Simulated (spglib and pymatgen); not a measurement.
Simulated powder pattern, Cu Kα, λ = 1.54184 Å (kinematic, ideal powder, no thermal factors, no anomalous dispersion; the 14 strongest lines at most, above 1 %, up to 2θ = 90°):

```csv
2θ (°),I/Imax (%)
32.10,100
32.49,23
34.61,65
39.54,27
41.66,16
43.47,24
48.48,10
55.31,10.0
56.07,15
60.20,15
61.78,9.5
62.50,9.5
67.14,7.8
72.63,9.1
```

Q: Pick the candidate that matches the pattern.
A) Pr7In6Ni5Ge3, P-6 (No. 174), a = b = 11.4692 Å, c = 4.1978 Å, α = β = 90.00°, γ = 120.00°
B) Nd7In6Ni5Ge3, P-6 (No. 174), a = b = 11.4726 Å, c = 4.1633 Å, α = β = 90.00°, γ = 120.00°
C) Yb7In(NiGe3)4, P4/m (No. 83), a = b = 10.3812 Å, c = 4.2683 Å, α = β = γ = 90.00°

A: B, Nd7In6Ni5Ge3, P-6 (No. 174), a = b = 11.4726 Å, c = 4.1633 Å, α = β = 90.00°, γ = 120.00°

Other candidates: Pr7In6Ni5Ge3, DFT-relaxed, Materials Project mp-1220063; Yb7In(NiGe3)4, DFT-relaxed, Materials Project mp-1190414.

Coordinates from mp-1220717 of the Materials Project (computed, not measured). Analysis: spglib and pymatgen, 0.01 Å.
